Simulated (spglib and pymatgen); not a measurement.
The cell below is in an arbitrary setting: basis, origin, orientation and order of atoms are not standard.

```
KDy(CO3)2
1.0
   -4.84695     4.74135     4.92575
    2.14013     8.92046     2.93777
   -3.88417    -2.87596    -4.22942
C Dy K O
4 2 2 12
Direct
  0.67221   0.35198   0.48293
  0.16979   0.56666   0.90431
  0.66979   0.81388   0.40431
  0.17221   0.10476   0.98293
  0.67100   0.80174   0.94362
  0.17100   0.11690   0.44362
  0.67100   0.32871   0.94362
  0.17100   0.58993   0.44362
  0.79799   0.82488   0.35145
  0.02211   0.55804   0.75825
  0.81989   0.36060   0.62899
  0.18693   0.74966   0.07605
  0.68693   0.78548   0.57605
  0.65507   0.16898   0.31119
  0.04401   0.09376   0.03579
  0.29799   0.37460   0.85145
  0.15507   0.13316   0.81119
  0.31989   0.09452   0.12899
  0.52211   0.82412   0.25825
  0.54401   0.54404   0.53579
```

**Question.** What is the symmetry of this crystal? Give space group, standard cell and sites.

**Answer.** Monoclinic, point group 2/m, Pearson symbol mS40; the primitive cell holds 20 atoms. Sites, in one of the equivalent choices of origin:

Space group C2/c (No. 15); a = 8.4970 Å, b = 9.6325 Å, c = 7.0698 Å, α = 90.00°, β = 110.45°, γ = 90.00°

```csv
atom,site,symmetry,x,y,z
K,4e,2,0.0000,0.1194,0.2500
Dy,4e,2,0.0000,0.5924,0.2500
C,8f,1,0.2297,0.3736,0.2488
O,8f,1,0.3242,0.2679,0.2659
O,8f,1,0.2326,0.0249,0.6230
O,8f,1,0.0829,0.3830,0.1011
```

The structure is the DFT-relaxed one (GGA, GGA+U or r2SCAN) of Materials Project entry mp-9807. Analysis: spglib and pymatgen, 0.01 Å.
